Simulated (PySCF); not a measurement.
Gas-phase reaction: 3 C4H8 (isobutene) + 4 H2 → 4 C3H8

Method: PySCF energies plus ideal-gas RRHO corrections (1 bar). 'Table' is the NASA 1993 thermochemical table (part measured, part estimated). † marks an energy on the PBE0/def2-TZVP geometry and frequencies. MP2 freezes the core. All species are closed-shell singlets. MP2 isn't extrapolated to the basis-set limit.

MP2/def2-SVP† gives ΔH°(298 K) = -418.5 kJ.

**Question.** What does ωB97M-V/def2-TZVP† give, and where does the table lie?

**Answer.** ωB97M-V/def2-TZVP†: -386.8 kJ. Table: -367.4 kJ.
